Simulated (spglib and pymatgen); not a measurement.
Space group R-3m, hexagonal axes (No. 166); a = 3.4450 Å, b = 3.4450 Å, c = 27.1724 Å, α = 90.00°, β = 90.00°, γ = 120.00°

| atom | site | symmetry | x | y | z |
|---|---|---|---|---|---|
| Zr | 6c | 3m | 0.0000 | 0.0000 | 0.1230 |
| Cl | 6c | 3m | 0.0000 | 0.0000 | 0.3925 |

The cell is strained by -3 % along [111]; perpendicular directions and fractional coordinates are kept.

Task: Give the symmetry of the changed crystal and its independent sites.

Result: Triclinic, point group -1 (order 2, from 12), Pearson symbol aP4. Geometry alone; nothing is said of energy. Sites in one of the equivalent settings:

Space group P-1 (No. 2); a = 3.4433 Å, b = 3.4446 Å, c = 8.9994 Å, α = 79.19°, β = 79.40°, γ = 60.01°

```
atom  site  symmetry       x       y       z
----  ----  --------  ------  ------  ------
Zr      2i         1  0.1230  0.1230  0.6309
Cl      2i         1  0.6075  0.6075  0.1775
```

Structure: Materials Project mp-27440, relaxed with DFT. Worked out with spglib and pymatgen to 0.01 Å.
